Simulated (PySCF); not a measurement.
Input file for PySCF: R-M06-2X/6-31G* on disilene (SMILES [SiH2]=[SiH2]).

```python
from pyscf import gto, scf, dft, mp
from pyscf.data.elements import chemcore

mol = gto.M(
    atom='''
    Si    1.05522231   -0.00180867    0.22745664
    Si   -1.05522248    0.00185089   -0.22745560
    H     1.83703457    1.23819190    0.03598538
    H     1.84885353   -1.22025795   -0.03905088
    H    -1.84894725    1.22023597    0.03906268
    H    -1.83694068   -1.23821215   -0.03599820
    ''',
    basis='6-31g*',
    cart=True,
    charge=0, spin=0, verbose=3, max_memory=1800)
mf = dft.RKS(mol, xc='m062x')
mf.conv_tol = 1e-8
mf.max_cycle = 100
mf.kernel()
if not mf.converged:
    mf = mf.newton().run(mf.mo_coeff, mf.mo_occ)
```

Program output:

```
converged SCF energy = -581.216788440281
```

The calculation finished and met its thresholds.

Cost: around 7 core-seconds (rough).
